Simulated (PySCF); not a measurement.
PySCF job for C2H3BF2O, SMILES FB1OC[C@H]1F, PBE/def2-TZVP. Geometry optimised at B3LYP-D3(BJ)/def2-SVP. The structure was generated by enumeration; whether it is a known compound was not checked.

```python
import numpy as np
from pyscf import gto, scf, dft, lo
from pyscf.data import radii
from pyscf.prop.polarizability import rks as pol

mol = gto.M(
    atom='''
    F     2.00031734   -0.26767446    0.35679747
    B     0.72735568   -0.31644515    0.03272104
    O    -0.06592892   -1.41990348    0.05545233
    C    -1.23731595   -0.61549703   -0.31433350
    C    -0.41593459    0.68212235   -0.47372325
    F    -0.79618912    1.72188802    0.34763450
    H    -1.71040717   -1.02275147   -1.22054419
    H    -1.95826192   -0.56783130    0.51523139
    H    -0.35832863    1.04436243   -1.51345841
    ''',
    basis='def2-TZVP',
    charge=0,
    spin=0,
    max_memory=1600,
    verbose=4,
)
mf = dft.RKS(mol, xc='pbe').density_fit(auxbasis='def2-universal-jkfit')
mf.grids.level = 3
mf.conv_tol = 1e-10
mf.max_cycle = 100
mf.kernel()
mf.analyze()

# [left out here: the lines that compute and print the populations, bond orders and multipoles]
```

Log of the run:

```
[...]
MO #131 energy= 3.03777314276552   occ= 0
MO #132 energy= 3.06474765671769   occ= 0
MO #133 energy= 3.11907775928053   occ= 0
MO #134 energy= 3.14292826166318   occ= 0
MO #135 energy= 3.16049746972761   occ= 0
MO #136 energy= 3.20394442206315   occ= 0
MO #137 energy= 3.2152670111927    occ= 0
MO #138 energy= 3.26971890320806   occ= 0
MO #139 energy= 3.31156530100243   occ= 0
MO #140 energy= 3.34796383709251   occ= 0
MO #141 energy= 3.42166566490584   occ= 0
MO #142 energy= 3.44766343195322   occ= 0
MO #143 energy= 3.47947245935339   occ= 0
MO #144 energy= 3.53016967911315   occ= 0
MO #145 energy= 3.55994009676445   occ= 0
MO #146 energy= 3.59211913506182   occ= 0
MO #147 energy= 3.68978093274819   occ= 0
MO #148 energy= 3.7116403826104    occ= 0
MO #149 energy= 3.7904192402128    occ= 0
MO #150 energy= 3.82403049685932   occ= 0
MO #151 energy= 3.86788700967085   occ= 0
MO #152 energy= 3.90630355894008   occ= 0
MO #153 energy= 3.94865062756747   occ= 0
MO #154 energy= 4.01697589015759   occ= 0
MO #155 energy= 4.06533281377649   occ= 0
MO #156 energy= 4.12579434539493   occ= 0
MO #157 energy= 4.25667167499043   occ= 0
MO #158 energy= 4.29981861200724   occ= 0
MO #159 energy= 4.33344217832212   occ= 0
MO #160 energy= 4.57102664599675   occ= 0
MO #161 energy= 4.71763174150627   occ= 0
MO #162 energy= 5.14867605710849   occ= 0
MO #163 energy= 5.31576978198111   occ= 0
MO #164 energy= 5.37901514002532   occ= 0
MO #165 energy= 5.39926602366555   occ= 0
MO #166 energy= 5.4687884776773    occ= 0
MO #167 energy= 5.55862239248467   occ= 0
MO #168 energy= 5.75389656025791   occ= 0
MO #169 energy= 5.96489523819776   occ= 0
MO #170 energy= 6.54442578407693   occ= 0
MO #171 energy= 6.557033703931     occ= 0
MO #172 energy= 6.58553806841394   occ= 0
MO #173 energy= 6.71330307717997   occ= 0
MO #174 energy= 6.72866609058242   occ= 0
MO #175 energy= 6.73856982239549   occ= 0
MO #176 energy= 6.73925175302604   occ= 0
MO #177 energy= 6.79848303957443   occ= 0
MO #178 energy= 6.82842856942403   occ= 0
MO #179 energy= 6.84132916950315   occ= 0
MO #180 energy= 6.89374539626096   occ= 0
MO #181 energy= 6.91578991590503   occ= 0
MO #182 energy= 6.99064313710469   occ= 0
MO #183 energy= 7.02172087457298   occ= 0
MO #184 energy= 7.09771332103251   occ= 0
MO #185 energy= 7.12955949992385   occ= 0
MO #186 energy= 7.14901785014102   occ= 0
MO #187 energy= 7.17766615046985   occ= 0
MO #188 energy= 7.31510350749679   occ= 0
MO #189 energy= 8.19698969123048   occ= 0
MO #190 energy= 8.2080682694726    occ= 0
MO #191 energy= 8.21584532311588   occ= 0
MO #192 energy= 8.2254200445475    occ= 0
MO #193 energy= 8.60147789075291   occ= 0
MO #194 energy= 8.64336505738738   occ= 0
MO #195 energy= 8.65794311185815   occ= 0
MO #196 energy= 8.759414930191     occ= 0
MO #197 energy= 8.83483617986395   occ= 0
MO #198 energy= 8.8439631537706    occ= 0
MO #199 energy= 15.84731631144     occ= 0
MO #200 energy= 22.0253209256452   occ= 0
MO #201 energy= 22.1361920483688   occ= 0
MO #202 energy= 43.4825293500668   occ= 0
MO #203 energy= 56.7368261622013   occ= 0
MO #204 energy= 56.8253958318786   occ= 0
 ** Mulliken pop on meta-lowdin orthogonal AOs  **
 ** Mulliken pop  **
pop of  0 F 1s            1.99995
pop of  0 F 2s            1.76168
pop of  0 F 3s            0.00304
pop of  0 F 4s            0.00083
pop of  0 F 5s            0.00002
pop of  0 F 2px           1.73842
pop of  0 F 2py           1.90065
pop of  0 F 2pz           1.82545
pop of  0 F 3px           0.00035
pop of  0 F 3py           0.00329
pop of  0 F 3pz           0.00125
pop of  0 F 4px           0.00032
pop of  0 F 4py           0.00012
pop of  0 F 4pz           0.00014
pop of  0 F 3dxy          0.00125
pop of  0 F 3dyz          0.00010
pop of  0 F 3dz^2         0.00111
pop of  0 F 3dxz          0.00205
pop of  0 F 3dx2-y2       0.00362
pop of  0 F 4dxy          0.00010
pop of  0 F 4dyz          0.00001
pop of  0 F 4dz^2         0.00017
pop of  0 F 4dxz          0.00026
pop of  0 F 4dx2-y2       0.00060
pop of  0 F 4f-3          0.00006
pop of  0 F 4f-2          0.00001
pop of  0 F 4f-1          0.00000
pop of  0 F 4f+0          0.00004
pop of  0 F 4f+1          0.00007
pop of  0 F 4f+2          0.00009
pop of  0 F 4f+3          0.00018
pop of  1 B 1s            1.99953
pop of  1 B 2s            0.69715
pop of  1 B 3s            0.01005
pop of  1 B 4s            0.00040
pop of  1 B 5s            0.00096
pop of  1 B 2px           0.56390
pop of  1 B 2py           0.67310
pop of  1 B 2pz           0.48955
pop of  1 B 3px           0.01780
pop of  1 B 3py           0.02062
pop of  1 B 3pz           0.00591
pop of  1 B 4px           0.00180
pop of  1 B 4py           0.00117
pop of  1 B 4pz           0.00030
pop of  1 B 3dxy          0.00340
pop of  1 B 3dyz          0.00245
pop of  1 B 3dz^2         0.00144
pop of  1 B 3dxz          0.00390
pop of  1 B 3dx2-y2       0.00180
pop of  1 B 4dxy          0.00091
pop of  1 B 4dyz          0.00040
pop of  1 B 4dz^2         0.00042
pop of  1 B 4dxz          0.00074
pop of  1 B 4dx2-y2       0.00153
pop of  1 B 4f-3          0.00049
pop of  1 B 4f-2          0.00031
pop of  1 B 4f-1          0.00032
pop of  1 B 4f+0          0.00077
pop of  1 B 4f+1          0.00125
pop of  1 B 4f+2          0.00059
pop of  1 B 4f+3          0.00056
pop of  2 O 1s            1.99993
pop of  2 O 2s            1.62128
pop of  2 O 3s            0.00353
pop of  2 O 4s            0.00108
pop of  2 O 5s            0.00004
pop of  2 O 2px           1.35890
pop of  2 O 2py           1.69875
pop of  2 O 2pz           1.65224
pop of  2 O 3px           0.00494
pop of  2 O 3py           0.00221
pop of  2 O 3pz           0.00222
pop of  2 O 4px           0.00014
pop of  2 O 4py           0.00043
pop of  2 O 4pz           0.00021
pop of  2 O 3dxy          0.00393
pop of  2 O 3dyz          0.00323
pop of  2 O 3dz^2         0.00276
pop of  2 O 3dxz          0.00033
pop of  2 O 3dx2-y2       0.00232
pop of  2 O 4dxy          0.00024
pop of  2 O 4dyz          0.00025
pop of  2 O 4dz^2         0.00039
pop of  2 O 4dxz          0.00005
pop of  2 O 4dx2-y2       0.00017
pop of  2 O 4f-3          0.00012
pop of  2 O 4f-2          0.00004
pop of  2 O 4f-1          0.00019
pop of  2 O 4f+0          0.00012
pop of  2 O 4f+1          0.00010
pop of  2 O 4f+2          0.00001
pop of  2 O 4f+3          0.00012
pop of  3 C 1s            1.99986
pop of  3 C 2s            1.02735
pop of  3 C 3s            0.00355
pop of  3 C 4s            0.00090
pop of  3 C 5s            0.00006
pop of  3 C 2px           0.89083
pop of  3 C 2py           0.93320
pop of  3 C 2pz           1.12929
pop of  3 C 3px           0.00516
pop of  3 C 3py           0.00543
pop of  3 C 3pz           0.00354
pop of  3 C 4px           0.00032
pop of  3 C 4py           0.00029
pop of  3 C 4pz           0.00063
pop of  3 C 3dxy          0.00216
pop of  3 C 3dyz          0.00117
pop of  3 C 3dz^2         0.00257
pop of  3 C 3dxz          0.00240
pop of  3 C 3dx2-y2       0.00210
pop of  3 C 4dxy          0.00024
pop of  3 C 4dyz          0.00028
pop of  3 C 4dz^2         0.00033
pop of  3 C 4dxz          0.00023
pop of  3 C 4dx2-y2       0.00028
pop of  3 C 4f-3          0.00015
pop of  3 C 4f-2          0.00028
pop of  3 C 4f-1          0.00014
pop of  3 C 4f+0          0.00009
pop of  3 C 4f+1          0.00091
pop of  3 C 4f+2          0.00038
pop of  3 C 4f+3          0.00023
pop of  4 C 1s            1.99986
pop of  4 C 2s            0.99702
pop of  4 C 3s            0.00440
pop of  4 C 4s            0.00077
pop of  4 C 5s            0.00008
pop of  4 C 2px           1.10955
pop of  4 C 2py           0.83502
pop of  4 C 2pz           0.98711
pop of  4 C 3px           0.00347
pop of  4 C 3py           0.00765
pop of  4 C 3pz           0.00520
pop of  4 C 4px           0.00057
pop of  4 C 4py           0.00036
pop of  4 C 4pz           0.00054
pop of  4 C 3dxy          0.00263
pop of  4 C 3dyz          0.00194
pop of  4 C 3dz^2         0.00346
pop of  4 C 3dxz          0.00142
pop of  4 C 3dx2-y2       0.00215
pop of  4 C 4dxy          0.00020
pop of  4 C 4dyz          0.00058
pop of  4 C 4dz^2         0.00018
pop of  4 C 4dxz          0.00014
pop of  4 C 4dx2-y2       0.00024
pop of  4 C 4f-3          0.00036
pop of  4 C 4f-2          0.00023
pop of  4 C 4f-1          0.00064
pop of  4 C 4f+0          0.00051
pop of  4 C 4f+1          0.00005
pop of  4 C 4f+2          0.00024
pop of  4 C 4f+3          0.00030
pop of  5 F 1s            1.99995
pop of  5 F 2s            1.84569
pop of  5 F 3s            0.00422
pop of  5 F 4s            0.00049
pop of  5 F 5s            0.00002
pop of  5 F 2px           1.91732
pop of  5 F 2py           1.70513
pop of  5 F 2pz           1.80303
pop of  5 F 3px           0.00275
pop of  5 F 3py           0.00201
pop of  5 F 3pz           0.00317
pop of  5 F 4px           0.00010
pop of  5 F 4py           0.00007
pop of  5 F 4pz           0.00007
pop of  5 F 3dxy          0.00101
pop of  5 F 3dyz          0.00224
pop of  5 F 3dz^2         0.00074
pop of  5 F 3dxz          0.00063
pop of  5 F 3dx2-y2       0.00113
pop of  5 F 4dxy          0.00009
pop of  5 F 4dyz          0.00024
pop of  5 F 4dz^2         0.00007
pop of  5 F 4dxz          0.00006
pop of  5 F 4dx2-y2       0.00012
pop of  5 F 4f-3          0.00003
pop of  5 F 4f-2          0.00006
pop of  5 F 4f-1          0.00005
pop of  5 F 4f+0          0.00003
pop of  5 F 4f+1          0.00001
pop of  5 F 4f+2          0.00007
pop of  5 F 4f+3          0.00003
pop of  6 H 1s            0.86697
pop of  6 H 2s            0.00484
pop of  6 H 3s            0.00284
pop of  6 H 2px           0.00020
pop of  6 H 2py           0.00031
pop of  6 H 2pz           0.00053
pop of  7 H 1s            0.85906
pop of  7 H 2s            0.00541
pop of  7 H 3s            0.00301
pop of  7 H 2px           0.00037
pop of  7 H 2py           0.00012
pop of  7 H 2pz           0.00053
pop of  8 H 1s            0.86601
pop of  8 H 2s            0.00477
pop of  8 H 3s            0.00287
pop of  8 H 2px           0.00018
pop of  8 H 2py           0.00049
pop of  8 H 2pz           0.00062
 [note: PySCF takes these on meta-Lowdin orbitals]
 ** Mulliken atomic charges  **
charge of    0F =     -0.24524
charge of    1B =      0.49647
charge of    2O =     -0.36027
charge of    3C =     -0.01436
charge of    4C =      0.03313
charge of    5F =     -0.29061
charge of    6H =      0.12431
charge of    7H =      0.13150
charge of    8H =      0.12507
Dipole moment(X, Y, Z, Debye): -1.37419, -0.20372, -1.41270
Mulliken charges [-0.2029  0.3551 -0.222  -0.0247 -0.0308 -0.1945  0.1073  0.1179  0.0946] spin [0. 0. 0. 0. 0. 0. 0. 0. 0.]
lowdin charges [ 0.3742 -0.8537  0.3805 -0.1852 -0.263   0.1357  0.1278  0.1352  0.1486] spin [0. 0. 0. 0. 0. 0. 0. 0. 0.]
meta_lowdin charges [-0.2452  0.4965 -0.3603 -0.0144  0.0331 -0.2906  0.1243  0.1315  0.1251] spin [0. 0. 0. 0. 0. 0. 0. 0. 0.]
IAO charges [-0.2681  0.5906 -0.3991 -0.0696 -0.0249 -0.3006  0.1551  0.1624  0.1542] spin [0. 0. 0. 0. 0. 0. 0. 0. 0.]
bond order F1-B2: Mayer 1.243, Wiberg (Lowdin) 2.139
bond order B2-O3: Mayer 1.353, Wiberg (Lowdin) 1.868
bond order B2-C4: Mayer 0.051, Wiberg (Lowdin) 0.503
bond order O3-C4: Mayer 0.959, Wiberg (Lowdin) 1.245
bond order B2-C5: Mayer 0.974, Wiberg (Lowdin) 1.090
bond order O3-C5: Mayer 0.011, Wiberg (Lowdin) 0.205
bond order C4-C5: Mayer 0.971, Wiberg (Lowdin) 1.142
bond order B2-F6: Mayer 0.022, Wiberg (Lowdin) 0.123
bond order C5-F6: Mayer 1.055, Wiberg (Lowdin) 1.657
bond order C4-H7: Mayer 0.929, Wiberg (Lowdin) 0.887
bond order C4-H8: Mayer 0.935, Wiberg (Lowdin) 0.878
bond order C5-H9: Mayer 0.940, Wiberg (Lowdin) 0.824
dipole / D [-1.3742 -0.2037 -1.4127] traceless quadrupole (Buckingham) / D A [[ 1.056   3.1175  0.2761]
 [ 3.1175 -5.9821 -0.8632]
 [ 0.2761 -0.8632  4.9262]]
ESP charges [-0.2523  0.6161 -0.3967  0.0926 -0.1831 -0.1718  0.067   0.1047  0.1235]
Isotropic polarizability 39.3528896725
Polarizability anisotropy 8.66956374687
```

Self-consistency was reached.
